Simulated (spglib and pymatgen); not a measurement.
## Er(ZnP)3 in P6₃/mmc

Space group P6₃/mmc (No. 194); a = 3.9550 Å, b = 3.9550 Å, c = 19.7093 Å, α = 90.00°, β = 90.00°, γ = 120.00°

```json
[
 {"atom": "Er", "site": "2a", "symmetry": "-3m.", "x": "0.0000", "y": "0.0000", "z": "0.0000"},
 {"atom": "Zn", "site": "2d", "symmetry": "-6m2", "x": "0.6667", "y": "0.3333", "z": "0.2500"},
 {"atom": "Zn", "site": "4f", "symmetry": "3m.", "x": "0.3333", "y": "0.6667", "z": "0.1283"},
 {"atom": "P", "site": "4f", "symmetry": "3m.", "x": "0.6667", "y": "0.3333", "z": "0.0833"},
 {"atom": "P", "site": "2c", "symmetry": "-6m2", "x": "0.3333", "y": "0.6667", "z": "0.2500"}
]
```

Task: How many optical modes are there at Γ, of which symmetry, and which show in IR and Raman spectra?

Result: Point group 6/mmm, 14 atoms in the primitive cell, 42 modes. Γ = 2A1g + 4B1g + 2E1g + 4E2g + 5A2u + 3B2u + 5E1u + 3E2u. Acoustic: A2u + E1u. IR active: 4A2u + 4E1u. Raman active: 2A1g + 2E1g + 4E2g. Silent: 4B1g + 3B2u + 3E2u. (Labels as in phonopy's character tables, standard setting.)

The structure is the DFT-relaxed one (GGA, GGA+U or r2SCAN) of Materials Project entry mp-1212805. By spglib and pymatgen, symprec 0.01 Å.
